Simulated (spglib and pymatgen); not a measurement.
A powder of KTl₂CrF₆ is cubic.

Simulated powder pattern, Cu Kα1, λ = 1.54056 Å (kinematic, ideal powder, no thermal factors, no anomalous dispersion; the 18 strongest lines at most, above 1 %, up to 2θ = 90°):

| 2θ (°) | I/Imax (%) |
|---|---|
| 17.12 | 1.5 |
| 19.79 | 35 |
| 28.13 | 100 |
| 34.63 | 32 |
| 40.20 | 33 |
| 45.19 | 21 |
| 49.78 | 41 |
| 58.16 | 20 |
| 62.06 | 12 |
| 65.83 | 20 |
| 69.49 | 11 |
| 73.06 | 6.5 |
| 76.57 | 4.8 |
| 80.02 | 23 |
| 86.84 | 3.1 |

Task: What lattice and cell parameters give these lines?

Result: With 1/d² = (h² + k² + l²)/a², the values of sin²θ stand in the ratios 3 : 4 : 8 : 12 : 16 : 20 : 24 : 32 : 36 : 40 : 44 : 48 : 52 : 56 : 64. Centring F, a = b = c = 8.9656 Å, α = β = γ = 90.00°. Lines: 17.12° (111), 19.79° (200), 28.13° (220), 34.63° (222), 40.20° (400), 45.19° (420), 49.78° (422), 58.16° (440), 62.06° (442)+(600), 65.83° (620), 69.49° (622), 73.06° (444), 76.57° (640), 80.02° (642), 86.84° (800). The structure behind the pattern has space group Fm-3m (No. 225); the lines alone need not fix it.

Coordinates from mp-1205672 of the Materials Project (computed, not measured). Worked out with spglib and pymatgen to 0.01 Å.
